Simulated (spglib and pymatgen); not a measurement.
```cif
data_Br16Co4K8
_chemical_formula_sum 'K8 Co4 Br16'
_space_group_name_H-M_alt 'Pnma'
_space_group_IT_number 62
_space_group_name_Hall '-P 2ac 2n'
_cell_length_a 9.38069
_cell_length_b 7.49622
_cell_length_c 13.27828
_cell_angle_alpha 90.000
_cell_angle_beta 90.000
_cell_angle_gamma 90.000
loop_
_atom_site_label
_atom_site_type_symbol
_atom_site_symmetry_multiplicity
_atom_site_Wyckoff_symbol
_atom_site_fract_x
_atom_site_fract_y
_atom_site_fract_z
_atom_site_occupancy
K1 K 4 c 0.47742 0.25000 0.32503 1
K2 K 4 c 0.11629 0.25000 0.56680 1
Co1 Co 4 c 0.21938 0.25000 0.92735 1
Br1 Br 8 d 0.17575 0.00491 0.34908 1
Br2 Br 4 c 0.03384 0.75000 0.08106 1
Br3 Br 4 c 0.30948 0.25000 0.09643 1
```

Task: Treat the ions as point charges K +1, Co +2, Br -1: what are the Madelung potentials and the lattice sum per formula unit?

Result: Ewald energy -40.79 eV per K2CoBr4 (-3936 kJ/mol). Potentials: K (4c at 0.477, 0.250, 0.325) -7.99 V, K (4c at 0.116, 0.250, 0.567) -6.97 V, Co (4c) -15.95 V, Br (8d) 8.52 V, Br (4c at 0.034, 0.750, 0.081) 9.10 V, Br (4c at 0.309, 0.250, 0.096) 8.58 V (zero of potential: the cell average). This is the point-charge term alone, without repulsion, polarisation or covalency.

Structure: Materials Project mp-1212556, relaxed with DFT. (spglib and pymatgen; tolerance 0.01 Å.)
